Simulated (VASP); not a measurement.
# A VASP study of Ca2AsF (revPBE): structure first, properties next, part 3 of 6

Aim: relax Ca2AsF, then compute properties on the relaxed cell. The cell is invented: it takes the structure of a Materials Project entry for Ca2NF (space group 166 there), with some of its atoms replaced by other elements, volume scaled by an estimate. It may not be a known or stable phase.

VASP 6.6.1, plane waves and PAW; the level of theory is named at each step.

So far, gap on the k-mesh (eV): step 2 (rough relaxation of the start cell) 0.866; step 3 (relaxing cell and atoms (revPBE)) 0.925; step 4 (second relaxation) 0.925. The relaxed cell has a = 4.223, c = 18.517 Å (conventional setting).

## 5. Density, ELF and potential (revPBE)

Level of this step: revPBE; plane waves and PAW (As, Ca_sv, F); invented cell (VASP).

The relaxed cell gets a fresh self-consistent run, on a basis set for its own volume, to fix the density and to check the remaining stress.

INCAR reads:

```
SYSTEM = Ca2AsF
PREC = Accurate
ENCUT = 520
EDIFF = 1E-06
NELM = 100
ISMEAR = 0
SIGMA = 0.05
LREAL = .FALSE.
ALGO = Normal
GGA = RE
NBANDS = 22
LORBIT = 11
LWAVE = .FALSE.
LCHARG = .TRUE.
ISIF = 2
LELF = .TRUE.
LVHAR = .TRUE.
```

POSCAR reads:

```
Ca2AsF
1.0
    2.1113442340      1.2189849389      6.1721939829
   -2.1113442340      1.2189849389      6.1721939829
    0.0000000000     -2.4379698778      6.1721939829
As Ca F
1 2 1
Direct
    0.0000000000      0.0000000000      0.0000000000
    0.2510598240      0.2510598240      0.2510598240
    0.7489401760      0.7489401760      0.7489401760
    0.5000000000      0.5000000000      0.5000000000
```

KPOINTS reads:

```
Automatic mesh
0
Gamma
6 6 6
0 0 0
```

The projector-augmented-wave data sets are As, Ca_sv and F (PBE family, release 64).

On the command line:

```bash
> mpirun -np 2 vasp_std
```

The program printed:

```text
[banner, memory and clock lines left out]
running    2 mpi-ranks, on    1 nodes
 distrk:  each k-point on    2 cores,    1 groups
 distr:  one band on    1 cores,    2 groups

 POSCAR found type information on POSCAR AsCaF
 POSCAR found :  3 types and       4 ions
 [... a notice as in an earlier step ...]

 LDA part: xc-table for (Slater+PW92), standard interpolation
 POSCAR, INCAR and KPOINTS ok, starting setup
 FFT: planning ... GRIDC
 FFT: planning ... GRID_SOFT
 FFT: planning ... GRID
 WAVECAR not read
 entering main loop
       N       E                     dE             d eps       ncg     rms          rms(c)
[... 1 cycle as in an earlier step ...]
DAV:   2     0.536845367610E+01   -0.28242E+03   -0.27091E+03  1594   0.379E+02
DAV:   3    -0.166611377205E+02   -0.22030E+02   -0.21822E+02  2094   0.934E+01
DAV:   4    -0.186678499958E+02   -0.20067E+01   -0.20028E+01  2474   0.196E+01
DAV:   5    -0.186955115891E+02   -0.27662E-01   -0.27658E-01  1928   0.243E+00    0.767E+00
DAV:   6    -0.173805248622E+02    0.13150E+01   -0.49164E+00  1684   0.109E+01    0.397E+00
DAV:   7    -0.172674832362E+02    0.11304E+00   -0.59674E-01  2258   0.478E+00    0.192E+00
DAV:   8    -0.172629308963E+02    0.45523E-02   -0.12065E-01  1792   0.227E+00    0.566E-01
DAV:   9    -0.172744146461E+02   -0.11484E-01   -0.27684E-02  2140   0.112E+00    0.210E-01
[... 1 cycle as in an earlier step ...]
DAV:  11    -0.172769528843E+02   -0.81469E-03   -0.14209E-03  1642   0.235E-01    0.198E-02
DAV:  12    -0.172769924977E+02   -0.39613E-04   -0.18455E-04  1864   0.737E-02    0.943E-03
DAV:  13    -0.172769913441E+02    0.11536E-05   -0.31999E-05  1820   0.231E-02    0.340E-03
DAV:  14    -0.172769927792E+02   -0.14351E-05   -0.39386E-06  1712   0.130E-02    0.166E-03
DAV:  15    -0.172769927644E+02    0.14764E-07   -0.88101E-07  1290   0.627E-03
   1 F= -.17276993E+02 E0= -.17276993E+02  d E =-.472170E-18
```

Run time: 74 s. Hardware: 2 MPI ranks of Intel Xeon 6975P-C (Granite Rapids), shared host; peak memory 0.53 GiB; 2.4 min of CPU time.

From OUTCAR (step 5):

```text
   NELECT =      32.0000    total number of electrons

 E-fermi :   2.9738

  Total        0.0046092      0.0046092     -0.0233593      0.0000000      0.0000000      0.0000000
  in kB        0.0774802      0.0774802     -0.3926646      0.0000000      0.0000000      0.0000000
  external PRESSURE =      -0.0792347 kB  Pullay stress =       0.0000000 kB

 POSITION                                       TOTAL-FORCE (eV/Angst)
 -----------------------------------------------------------------------------------
      0.00000      0.00000      0.00000        -0.000000      0.000000     -0.000000
      0.00000      0.00000      4.64877        -0.000000     -0.000000     -0.008619
      0.00000      0.00000     13.86781        -0.000000      0.000000      0.008619
      0.00000      0.00000      9.25829         0.000000      0.000000     -0.000000
 -----------------------------------------------------------------------------------
    total drift:                                0.000000      0.000000     -0.000000

  FREE ENERGIE OF THE ION-ELECTRON SYSTEM (eV)
  ---------------------------------------------------
  free  energy   TOTEN  =       -17.2769927644 eV

  energy  without entropy=      -17.2769927644  energy(sigma->0) =      -17.27699276

[... 16 parts as in an earlier step ...]

[... 2 further parts left out ...]
```

This step gave:

```yaml
scf_cycles: 15
```

Valence electrons inside each PAW sphere by angular momentum. Sphere charges, by row:

```csv
atom,s (e),p (e),d (e),tot (e)
As1,1.194,1.685,0.003,2.882
Ca2,2.041,5.845,0.247,8.133
Ca3,2.041,5.845,0.247,8.133
F4,1.736,4.314,0,6.051
```

ELF in the ac plane of the conventional cell at fractional y = 0.000, with atoms of As and Ca and F within 0.2 Å of it. It is the smooth field of the valence electrons, not physical close to the nuclei.

Ten even steps from '_' (0.01) to '@' (0.84), each cell a mean:
```
##%%@@@@%%==....::**@@@@@@%%
@@@@%%**::________..==##@@@@
**++--..______________::==++
__________....::..__________
==--::____........______::==
##%%%%==____....____..**%%##
####**::..==**##++::..==####
::....--**%%@@@@@@%%++::....
__..::==**##########**--..__
______..................____
====::..______________..--==
%%@@%%++::__________--##@@%%
%%@@##==..__________::**%%%%
--::..__________________..::
____..::::::::::::::::..____
__..::++##%%%%%%%%%%**==..__
--::..::++%%@@@@@@##==..::--
##%%##--..--++++==....++%%##
##%%##--____________..++%%##
::::______..::::....____..::
....________......________..
##**==::______________--++##
@@@@@@##==..______::++%%@@@@
**%%@@@@%%++::..--##@@@@@@##
```
Columns run along a (4.2 Å), rows up along c (18.5 Å), edges of the conventional cell, whose origin can differ from the input's. Atoms in or near the plane, at fractional coordinates: As at (0.00, 0.00), Ca at (0.00, 0.25), Ca at (0.00, 0.75), F at (0.00, 0.50).

Electrostatic potential energy in the ac plane of the conventional cell at fractional y = 0.000, with atoms of As and Ca and F within 0.2 Å of it. With pseudopotentials it is smooth inside the atoms' cores, unlike the true potential.

Ten even steps from '0' (-33 eV) to '9' (3 eV), each cell a mean:
```
10379999998610
88999888889998
99999888889999
99999999999999
66789999998876
01468999987520
12478999998631
78899999999988
99999998999999
99999888899999
99999888889999
02899988999951
24899988899973
99999888889999
99999888899999
99999999999999
67899999999876
01468999997520
12478999987631
77889999999887
99999999999999
99999888889999
67899888899987
20179999998500
```
Columns run along a (4.2 Å; values clipped at the 3rd and 97th percentile), rows up along c (18.5 Å), edges of the conventional cell, whose origin can differ from the input's. Atoms in or near the plane, at fractional coordinates: As at (0.00, 0.00), Ca at (0.00, 0.25), Ca at (0.00, 0.75), F at (0.00, 0.50).

Valence density in the ac plane of the conventional cell at fractional y = 0.000, with atoms of As and Ca and F within 0.2 Å of it. It is the smooth field of the valence electrons, not physical close to the nuclei.

Ten steps, logarithmic in the rise over the least value, from '0' (0.02 × 1e0 e/Å³) to '9' (7.83 × 1e0 e/Å³), each cell a mean:
```
34432111123443
33221111111223
00000011000000
00000011100000
33100001000123
88631000002478
87531111112468
22112223222112
00012223221100
00001122110000
32100011000123
98521000001479
97520000001368
11100011100011
00001122211000
00112233221100
43212222221223
98631111112578
87531000001468
21000011100011
00000011000000
11000011100011
33321111112233
13432111123442
```
Columns run along a (4.2 Å), rows up along c (18.5 Å), edges of the conventional cell, whose origin can differ from the input's. Atoms in or near the plane, at fractional coordinates: As at (0.00, 0.00), Ca at (0.00, 0.25), Ca at (0.00, 0.75), F at (0.00, 0.50).

In this run the pressure is -0.01 GPa, small enough to go on.

## 6. Bands along the symmetry lines (revPBE)

The mesh alone shows little of the dispersion and can miss band extrema, so KPOINTS_OPT adds a path through the symmetry points after the self-consistent cycle.

INCAR reads:

```
SYSTEM = Ca2AsF
PREC = Accurate
ENCUT = 520
EDIFF = 1E-06
NELM = 100
ISMEAR = 0
SIGMA = 0.05
LREAL = .FALSE.
ALGO = Normal
GGA = RE
NBANDS = 30
LORBIT = 11
LWAVE = .FALSE.
LCHARG = .FALSE.
KPAR = 2
```

POSCAR is that of step 5.

KPOINTS is that of step 5.

KPOINTS_OPT reads:

```
Line mode
16
Line-mode
Reciprocal
  0.00000000   0.00000000   0.00000000 GAMMA
  0.50000000   0.00000000   0.00000000 L

  0.50000000   0.00000000   0.00000000 L
  0.50000000   0.19266984  -0.19266984 B1

  0.80733016   0.50000000   0.19266984 B
  0.50000000   0.50000000   0.50000000 Z

  0.50000000   0.50000000   0.50000000 Z
  0.00000000   0.00000000   0.00000000 GAMMA

  0.00000000   0.00000000   0.00000000 GAMMA
  0.34633492   0.00000000  -0.34633492 X

  0.65366508   0.34633492   0.00000000 Q
  0.50000000   0.50000000   0.00000000 F

  0.50000000   0.50000000   0.00000000 F
  0.65366508   0.65366508   0.19266984 P1

  0.65366508   0.65366508   0.19266984 P1
  0.50000000   0.50000000   0.50000000 Z

  0.50000000   0.00000000   0.00000000 L
  0.80733016   0.34633492   0.34633492 P
```

On the command line:

```bash
> mpirun -np 2 vasp_std
```

The program printed:

```text
[... set-up lines as in an earlier step ...]
 entering main loop
       N       E                     dE             d eps       ncg     rms          rms(c)
DAV:   1     0.284858617909E+03    0.28486E+03   -0.15073E+04  1920   0.100E+03
DAV:   2     0.156200936961E+01   -0.28330E+03   -0.27018E+03  2124   0.300E+02
DAV:   3    -0.170410660833E+02   -0.18603E+02   -0.18358E+02  2850   0.698E+01
DAV:   4    -0.186727243059E+02   -0.16317E+01   -0.16222E+01  3082   0.137E+01
DAV:   5    -0.186956546064E+02   -0.22930E-01   -0.22930E-01  2494   0.167E+00    0.766E+00
DAV:   6    -0.173907421902E+02    0.13049E+01   -0.32883E+00  2252   0.802E+00    0.388E+00
DAV:   7    -0.172694095553E+02    0.12133E+00   -0.32134E-01  2678   0.346E+00    0.199E+00
DAV:   8    -0.172637297489E+02    0.56798E-02   -0.10043E-01  2344   0.175E+00    0.563E-01
DAV:   9    -0.172744706871E+02   -0.10741E-01   -0.24114E-02  2552   0.815E-01    0.187E-01
DAV:  10    -0.172765964104E+02   -0.21257E-02   -0.23056E-03  2226   0.259E-01    0.902E-02
DAV:  11    -0.172769588466E+02   -0.36244E-03   -0.61486E-04  2186   0.123E-01    0.170E-02
DAV:  12    -0.172769888236E+02   -0.29977E-04   -0.78765E-05  2236   0.547E-02    0.519E-03
DAV:  13    -0.172769917693E+02   -0.29456E-05   -0.78737E-06  2686   0.136E-02    0.328E-03
DAV:  14    -0.172769923747E+02   -0.60539E-06   -0.16738E-06  1964   0.720E-03
   1 F= -.17276992E+02 E0= -.17276992E+02  d E =-.112292E-14
 Start KPOINTS_OPT (optional k-point list driver)
k-point batch [1-32\144]
       N       E                     dE             ncg
DAV:   1    -0.454279277626E+04   -0.28176E+05     1920
DAV:   2    -0.134315301635E+05   -0.88887E+04     2136
DAV:   3    -0.140139745963E+05   -0.58244E+03     2960
DAV:   4    -0.140504844149E+05   -0.36510E+02     2900
DAV:   5    -0.140513683533E+05   -0.88394E+00     2544
DAV:   6    -0.140513728554E+05   -0.45020E-02     2606
DAV:   7    -0.140513729368E+05   -0.81491E-04     2558
DAV:   8    -0.140513729380E+05   -0.11098E-05     1882
DAV:   9    -0.140513729381E+05   -0.12947E-06     1470
[...]
k-point batch [129-144\144]
       N       E                     dE             ncg
DAV:   1     0.769458140689E+04   -0.17580E+05      960
DAV:   2     0.321659750583E+04   -0.44780E+04     1062
DAV:   3     0.291481777906E+04   -0.30178E+03     1448
DAV:   4     0.289887856601E+04   -0.15939E+02     1444
DAV:   5     0.289852619731E+04   -0.35237E+00     1274
DAV:   6     0.289852447499E+04   -0.17223E-02     1262
DAV:   7     0.289852443958E+04   -0.35401E-04     1300
DAV:   8     0.289852443901E+04   -0.57836E-06      968
```

It took 4.3 min on 2 MPI ranks; peak memory 0.83 GiB; 8.5 min of CPU time.

OUTCAR, selected parts (step 6):

```text
   k-points           NKPTS =     32   k-points in BZ     NKDIM =     32   number of bands    NBANDS=     30

   NELECT =      32.0000    total number of electrons

 E-fermi :   2.9384

 k-point     1 :       0.0000    0.0000    0.0000
  band No.  band energies     occupation
    ...
     12      -2.2114      2.00000
     13      -2.2114      2.00000
     14       1.2494      2.00000
     15       2.6822      2.00000
     16       2.6822      2.00000
     17       3.6068      0.00000
     18       5.6629      0.00000
     19       5.6629      0.00000
     20       6.2721      0.00000
     21       6.7325      0.00000
    ...

  Total        0.0058748      0.0058748     -0.0219802      0.0000000      0.0000000     -0.0000000
  in kB        0.0987541      0.0987541     -0.3694820      0.0000000      0.0000000     -0.0000000
  external PRESSURE =      -0.0573246 kB  Pullay stress =       0.0000000 kB

 POSITION                                       TOTAL-FORCE (eV/Angst)
 -----------------------------------------------------------------------------------
      0.00000      0.00000      0.00000        -0.000000      0.000000     -0.000000
      0.00000      0.00000      4.64877        -0.000000      0.000000     -0.008884
      0.00000      0.00000     13.86781        -0.000000     -0.000000      0.008884
      0.00000      0.00000      9.25829         0.000000      0.000000     -0.000000
 -----------------------------------------------------------------------------------
    total drift:                                0.000000      0.000000     -0.000000

  FREE ENERGIE OF THE ION-ELECTRON SYSTEM (eV)
  ---------------------------------------------------
  free  energy   TOTEN  =       -17.2769923747 eV

  energy  without entropy=      -17.2769923747  energy(sigma->0) =      -17.27699237

[... 8 parts as in an earlier step ...]

[... 8 further parts left out ...]
```

Spin-orbit coupling is off here; it would split degenerate levels, and it lifts a valence top of As p states by about 0.1 eV.

This step gave:

| Quantity | Value |
| --- | --- |
| SCF cycles | 14 |
| bands | 30 |
| Fermi energy | 2.938 eV |
| pressure | -0.005732 GPa |
| least gap on mesh and path | 0.9246 eV |
| least direct gap on mesh and path | 0.9246 eV |

The electronic bands at the labelled points (eV, zero at the valence-band top; v1 is the highest filled band, c1 the lowest empty one):

```csv
point,v4,v3,v2,v1,c1,c2,c3,c4
Γ,-4.89,-1.43,0.00,0.00,0.92,2.98,2.98,3.59
0.47 of the way,-4.86,-1.33,-1.21,-0.19,1.65,2.63,3.60,3.81
L,-4.77,-2.17,-1.04,-0.37,2.16,2.90,3.01,4.45
0.53 of the way,-4.76,-1.92,-1.01,-0.97,2.49,3.13,3.23,3.83
B1,-4.77,-1.64,-1.39,-0.90,2.43,3.06,3.43,4.13
jump to B,-4.77,-1.64,-1.39,-0.90,2.43,3.06,3.43,4.13
0.53 of the way,-4.78,-1.57,-1.11,-0.34,2.36,2.52,2.82,4.08
Z,-4.74,-2.23,-0.06,-0.06,2.30,2.86,3.53,3.53
0.53 of the way,-4.88,-1.83,-0.03,-0.03,1.50,3.15,3.15,3.30
Γ,-4.89,-1.43,0.00,0.00,0.92,2.98,2.98,3.59
0.53 of the way,-4.81,-1.60,-1.17,-0.53,1.97,2.94,3.43,3.78
X,-4.77,-1.58,-1.47,-0.90,2.44,3.20,3.40,4.05
jump to Q,-4.77,-1.58,-1.47,-0.90,2.44,3.20,3.40,4.05
0.47 of the way,-4.79,-1.90,-0.89,-0.85,2.00,2.88,3.51,4.24
F,-4.80,-2.03,-0.90,-0.36,1.57,2.76,3.60,4.32
0.53 of the way,-4.80,-2.03,-0.92,-0.36,1.61,2.77,3.52,4.32
P1,-4.80,-2.03,-0.95,-0.36,1.69,2.81,3.34,4.34
0.47 of the way,-4.78,-1.59,-1.16,-0.20,2.06,2.62,3.05,3.83
Z,-4.74,-2.23,-0.06,-0.06,2.30,2.86,3.53,3.53
jump to L,-4.77,-2.17,-1.04,-0.37,2.16,2.90,3.01,4.45
0.47 of the way,-4.78,-2.13,-1.02,-0.36,1.99,2.90,3.09,4.41
P,-4.80,-2.03,-0.95,-0.36,1.69,2.81,3.34,4.34
```

Of the projections kept (As, Ca, F), the largest for each band there; the rest of the weight can lie on other orbitals:

| point | v4 | v3 | v2 | v1 | c1 | c2 | c3 | c4 |
| --- | --- | --- | --- | --- | --- | --- | --- | --- |
| Γ | F 0.98 | As 0.55 | As 0.67 | As 0.67 | Ca 0.55 | Ca 0.97 | Ca 0.97 | Ca 0.94 |
| L | F 0.99 | As 0.72 | As 0.73 | As 0.71 | Ca 0.81 | Ca 0.91 | Ca 0.73 | Ca 0.94 |
| B1 | F 0.98 | As 0.68 | As 0.70 | As 0.71 | Ca 0.85 | Ca 0.89 | Ca 0.80 | Ca 0.91 |
| B | F 0.98 | As 0.68 | As 0.70 | As 0.71 | Ca 0.85 | Ca 0.89 | Ca 0.80 | Ca 0.91 |
| Z | F 0.97 | As 0.67 | As 0.68 | As 0.68 | Ca 0.79 | Ca 0.91 | Ca 0.95 | Ca 0.95 |
| Γ | F 0.98 | As 0.55 | As 0.67 | As 0.67 | Ca 0.55 | Ca 0.97 | Ca 0.97 | Ca 0.94 |

The path finds the gap of the mesh within 0.02 eV, so the mesh comes close to both band edges.

(Part 3 of 6 ends here.)

[Lines on the potential files, build, host, timing and source positions are cut from VASP's logs without a mark.]

[Logs are printed without paths, hosts, clocks, repeated set-up lines and the standing remarks that a program may print on its own settings, such as how far it seeks lower states.]

[Hosts, paths, dates, database ids (printed as entryN), source tags and the programs' standing remarks are cut or masked in the printed files.]

[A measured line is paired with the nearest computed mode of its activity, which favours agreement.]

[In band tables of VASP the shares of atoms and orbitals are scaled to a sum of 1 inside the atoms' spheres.]
